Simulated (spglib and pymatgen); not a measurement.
## La5Al15Cu2Au3: one structure

```cif
data_Al30Au6Cu4La10
_chemical_formula_sum 'La10 Al30 Cu4 Au6'
_space_group_name_H-M_alt 'I4mm'
_space_group_IT_number 107
_space_group_name_Hall 'I 4 -2'
_cell_length_a 4.36975
_cell_length_b 4.36975
_cell_length_c 53.97716
_cell_angle_alpha 90.000
_cell_angle_beta 90.000
_cell_angle_gamma 90.000
loop_
_atom_site_label
_atom_site_type_symbol
_atom_site_symmetry_multiplicity
_atom_site_Wyckoff_symbol
_atom_site_fract_x
_atom_site_fract_y
_atom_site_fract_z
_atom_site_occupancy
La1 La 2 a 0.00000 0.00000 0.99880 1
La2 La 2 a 0.00000 0.00000 0.59840 1
La3 La 2 a 0.00000 0.00000 0.19730 1
La4 La 2 a 0.00000 0.00000 0.79760 1
La5 La 2 a 0.00000 0.00000 0.39760 1
Al1 Al 2 a 0.00000 0.00000 0.08000 1
Al2 Al 2 a 0.00000 0.00000 0.67810 1
Al3 Al 2 a 0.00000 0.00000 0.27910 1
Al4 Al 2 a 0.00000 0.00000 0.87930 1
Al5 Al 2 a 0.00000 0.00000 0.48100 1
Al6 Al 4 b 0.00000 0.50000 0.04900 1
Al7 Al 4 b 0.00000 0.50000 0.14840 1
Al8 Al 4 b 0.00000 0.50000 0.25000 1
Al9 Al 4 b 0.00000 0.50000 0.35010 1
Al10 Al 4 b 0.00000 0.50000 0.45070 1
Cu1 Cu 2 a 0.00000 0.00000 0.52600 1
Cu2 Cu 2 a 0.00000 0.00000 0.12540 1
Au1 Au 2 a 0.00000 0.00000 0.72490 1
Au2 Au 2 a 0.00000 0.00000 0.32530 1
Au3 Au 2 a 0.00000 0.00000 0.92560 1
```

### Question
Which lines does a powder of this crystal give with Cu Kα1 radiation (λ = 1.54056 Å)?

### Answer
Simulated powder pattern, Cu Kα1, λ = 1.54056 Å (kinematic, ideal powder, no thermal factors, no anomalous dispersion; the 30 strongest lines at most, above 1 %, up to 2θ = 90°):

```csv
2θ (°),I/Imax (%),hkl
3.27,75,(002)
13.11,4.1,(008)
16.41,30,(0 0 10)
20.90,7.0,(103)
21.93,34,(105)
23.38,5.3,(107)
28.87,59,(110)
29.65,3.9,(1 0 13)
32.20,100,(1 0 15)
33.39,60,(1 1 10)
41.29,46,(200)
44.54,6.7,(1 1 20)
44.71,10,(2 0 10)
46.90,33,(1 0 25)
47.23,9.3,(215)
53.30,48,(2 1 15)
59.39,15,(1 1 30)
59.81,15,(220)
64.23,25,(2 1 25)
67.37,5.8,(2 0 30)
67.76,11,(310)
69.57,11,(3 0 15)
69.61,4.0,(0 0 40)
70.26,14,(3 1 10)
77.05,5.6,(1 1 40)
79.27,7.1,(3 0 25)
84.23,13,(3 2 15)
84.28,9.6,(2 0 40)
89.31,10.0,(3 1 30)
89.68,5.2,(400)
```

The structure is the DFT-relaxed one (GGA, GGA+U or r2SCAN) of Materials Project entry mp-1225911. (spglib and pymatgen; tolerance 0.01 Å.)
